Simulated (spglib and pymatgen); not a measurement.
# CeNiGe: a form to analyse

This cell was written in a non-standard basis with a shifted origin.

```xyz
6
Lattice="2.0853 3.6119 7.6188 0.0000 0.0000 7.6188 2.0853 -3.6119 0.0000" Properties=species:S:1:pos:R:3 pbc="T T T"
Ce     1.2436     0.4076     5.9759
Ce     1.2436     0.4076     9.7853
Ge     1.2436    -2.0003     4.0712
Ge     3.3289    -0.7964     7.8805
Ni     3.3289    -0.7964    11.6899
Ni     1.2436    -2.0003     0.2618
```

Question: Find the space group, the conventional cell and the occupied Wyckoff positions.

Answer: Hexagonal, point group 6/mmm, Pearson symbol hP6; the primitive cell holds 6 atoms. Sites, in one of the equivalent choices of origin:

Space group P6₃/mmc (No. 194); a = 4.1706 Å, b = 4.1706 Å, c = 7.6188 Å, α = 90.00°, β = 90.00°, γ = 120.00°

```
atom  site  symmetry       x       y       z
----  ----  --------  ------  ------  ------
Ce      2a      -3m.  0.0000  0.0000  0.0000
Ni      2c      -6m2  0.3333  0.6667  0.2500
Ge      2d      -6m2  0.6667  0.3333  0.2500
```

Coordinates from mp-1076951 of the Materials Project (computed, not measured). (spglib and pymatgen; tolerance 0.01 Å.)
